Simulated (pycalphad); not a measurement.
Source of the numbers: pycalphad with the COST 507 light-alloy database (1999); pressure 1 atm. These are 1990s assessments: newer ones move some temperatures and phases. Phase fractions are per mole of atoms.

### Question
Give the equilibrium state of Cr-12.15Zn (at.%) at 970 K.

### Answer
BCC_A2, fraction 0.876, with <0.01 Zn at.%; LIQUID, fraction 0.124, with 98.2 Zn at.%.

### Question
Give the equilibrium state of Cr-12.15Zn (at.%) at 750 K.

### Answer
```
T = 750.00 K, P = 101325 Pa, N = 1 mol of atoms
G = -25498 J/mol, H = 11864 J/mol, S = 49.82 J/(mol K)  (SER reference)
chemical potentials (J/mol): Cr -23719, Zn -38362
phase             fraction      x(Cr)      x(Zn)
BCC_A2              0.8692     0.9999      5e-05
CRZN13              0.1308     0.0714     0.9286
```

Database names, with the compositions (at.%) that they take in these runs: CRZN13: Zn 93 Cr 7. BCC_A2 is bcc.
